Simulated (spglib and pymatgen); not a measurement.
Space group P2₁2₁2₁ (No. 19); a = 5.169 Å, b = 8.983 Å, c = 9.809 Å, α = β = γ = 90.00°

```tsv
atom	site	symmetry	x	y	z
Er	4a	1	0.0167	0.3965	0.0337
Er	4a	1	0.0397	0.2807	0.6274
W	4a	1	0.0380	0.0049	0.1535
O	4a	1	0.2530	0.0898	0.5047
O	4a	1	0.2344	0.3851	0.4317
O	4a	1	0.9123	0.1574	0.0309
O	4a	1	0.3050	0.1415	0.7649
O	4a	1	0.1773	0.5460	0.2000
O	4a	1	0.3213	0.1378	0.1813
```

Compute the powder pattern for neutron radiation (λ = 1.5401 Å).

Simulated powder pattern, neutron, λ = 1.5401 Å (kinematic, ideal powder, no thermal factors, coherent scattering alone; the 30 strongest lines at most, above 1 %, up to 2θ = 90°):

```tsv
2θ (°)	d (Å)	I/Imax (%)	hkl
26.26	3.390	27	(120)
26.92	3.308	53	(112)
27.81	3.204	69	(121)
37.30	2.408	22	(211)
38.20	2.354	88	(123)
39.28	2.291	70	(132)
40.11	2.246	23	(040)
40.68	2.216	38	(104)+(212)
44.57	2.031	26	(133)
45.83	1.978	69	(213)
47.32	1.919	100	(231)
47.84	1.899	30	(142)
49.16	1.851	22	(043)
49.65	1.834	24	(105)
50.14	1.817	45	(232)
50.72	1.798	33	(025)
52.37	1.745	46	(214)
54.03	1.695	23	(240)
54.84	1.672	45	(151)
55.41	1.656	43	(044)
57.55	1.600	28	(312)
61.65	1.503	66	(313)
72.97	1.295	33	(127)
76.67	1.241	22	(072)
79.27	1.207	35	(172)
81.25	1.183	22	(118)
81.69	1.177	23	(156)
88.59	1.103	30	(336)
88.73	1.101	23	(362)
89.35	1.095	22	(256)
```

The structure is the DFT-relaxed one (GGA, GGA+U or r2SCAN) of Materials Project entry mp-17426. Worked out with spglib and pymatgen to 0.01 Å.
